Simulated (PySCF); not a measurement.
Gas-phase reaction: 4 CH2F + 2 C → C2F4 + 2 C2H4

Energies from PySCF, thermal terms from the rigid-rotor harmonic-oscillator model, ideal gas at 1 bar. † marks an energy on the PBE0/def2-TZVP geometry and frequencies; other levels use their own. 6-31G* has spherical d functions here. Open shells (unrestricted): CH2F (multiplicity 2), C (multiplicity 3, electronic degeneracy 9); the rest are closed-shell singlets. Spin-orbit splitting is ignored; it lowers the true energy and changes the entropy of C. B3LYP is the form with VWN-RPA correlation. CH2F: computed as isolated molecules; such fragments, hydroxides, amides, oligomers or adducts are transient or little studied in the gas. The harmonic model lacks anharmonicity and excited electronic states, which grow with temperature; levels with a mode under 35 cm⁻¹ are left out.

```json
[
 {"level": "B3LYP/def2-TZVP†", "ΔE electronic, kJ": "-1875", "ΔH°(298 K), kJ": "-1825", "ΔS°(298 K), J/K": "-524", "ΔG°(2000 K), kJ": "-755"},
 {"level": "BLYP/def2-TZVP†", "ΔE electronic, kJ": "-1883", "ΔH°(298 K), kJ": "-1834", "ΔS°(298 K), J/K": "-524", "ΔG°(2000 K), kJ": "-763"},
 {"level": "HF/6-31G*", "ΔE electronic, kJ": "-1340", "ΔH°(298 K), kJ": "-1289", "ΔS°(298 K), J/K": "-521", "ΔG°(2000 K), kJ": "-227"},
 {"level": "M06-2X/def2-TZVP†", "ΔE electronic, kJ": "-1929", "ΔH°(298 K), kJ": "-1880", "ΔS°(298 K), J/K": "-524", "ΔG°(2000 K), kJ": "-809"},
 {"level": "PBE/def2-SVP", "ΔE electronic, kJ": "-2042", "ΔH°(298 K), kJ": "-1996", "ΔS°(298 K), J/K": "-521", "ΔG°(2000 K), kJ": "-936"},
 {"level": "PBE0/def2-SVP†", "ΔE electronic, kJ": "-1970", "ΔH°(298 K), kJ": "-1921", "ΔS°(298 K), J/K": "-524", "ΔG°(2000 K), kJ": "-850"},
 {"level": "PBE0/def2-TZVP", "ΔE electronic, kJ": "-1922", "ΔH°(298 K), kJ": "-1873", "ΔS°(298 K), J/K": "-524", "ΔG°(2000 K), kJ": "-802"},
 {"level": "r2SCAN/def2-TZVP†", "ΔE electronic, kJ": "-1877", "ΔH°(298 K), kJ": "-1828", "ΔS°(298 K), J/K": "-524", "ΔG°(2000 K), kJ": "-757"},
 {"level": "LDA/def2-TZVP†", "ΔE electronic, kJ": "-2265", "ΔH°(298 K), kJ": "-2216", "ΔS°(298 K), J/K": "-524", "ΔG°(2000 K), kJ": "-1145"},
 {"level": "ωB97M-V/def2-TZVP†", "ΔE electronic, kJ": "-1936", "ΔH°(298 K), kJ": "-1887", "ΔS°(298 K), J/K": "-524", "ΔG°(2000 K), kJ": "-816"}
]
```
ΔH° is lowest at LDA/def2-TZVP† and highest at HF/6-31G*. No reference value is set beside these.
